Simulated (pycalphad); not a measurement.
CALPHAD calculation (pycalphad, COST 507 light-alloy database (1999)), 1 atm. The data set is of 1999 and partly superseded.

Question: How does the equilibrium phase assembly of Al-16.4Zn-10.03Sn (wt.%) change on cooling from 827 °C to 77 °C?

Answer: 
```tsv
T (°C)	phases above	phases below
616.1	liquid	fcc + liquid
226.8	fcc + liquid	fcc + hcp (Zn) + liquid
197.5	fcc + hcp (Zn) + liquid	bct (Sn) + fcc + hcp (Zn)
```
Changes were sought between steps of 25 K, so a narrower field can be missed.
